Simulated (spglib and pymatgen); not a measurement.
Space group P-3m1 (No. 164); a = b = 4.3786 Å, c = 24.5876 Å, α = β = 90.00°, γ = 120.00°

```json
[
 {"atom": "Bi", "site": "2c", "symmetry": "3m.", "x": "0.0000", "y": "0.0000", "z": "0.1166"},
 {"atom": "Bi", "site": "2d", "symmetry": "3m.", "x": "0.3333", "y": "0.6667", "z": "0.2875"},
 {"atom": "Bi", "site": "2d", "symmetry": "3m.", "x": "0.6667", "y": "0.3333", "z": "0.4648"},
 {"atom": "Te", "site": "2d", "symmetry": "3m.", "x": "0.6667", "y": "0.3333", "z": "0.2034"},
 {"atom": "Te", "site": "2c", "symmetry": "3m.", "x": "0.0000", "y": "0.0000", "z": "0.3607"},
 {"atom": "S", "site": "2d", "symmetry": "3m.", "x": "0.3333", "y": "0.6667", "z": "0.0667"}
]
```

The cell is strained by +3 % along [110]; perpendicular directions and fractional coordinates are kept.

Question: Which space group has the crystal after this change?

Answer: Monoclinic, point group 2/m (order 4, from 12), Pearson symbol mS24. Sites in one of the equivalent settings:

Space group C2/m (No. 12); a = 7.584 Å, b = 4.510 Å, c = 24.588 Å, α = β = γ = 90.00°

```
atom  site  symmetry       x       y       z
----  ----  --------  ------  ------  ------
Bi      4i         m  0.0000  0.0000  0.1166
Bi      4i         m  0.3333  0.0000  0.2875
Bi      4i         m  0.3333  0.0000  0.5352
Te      4i         m  0.1667  0.5000  0.2034
Te      4i         m  0.0000  0.0000  0.3607
S       4i         m  0.3333  0.0000  0.0667
```

Coordinates from mp-1103410 of the Materials Project (computed, not measured). Worked out with spglib and pymatgen to 0.01 Å.
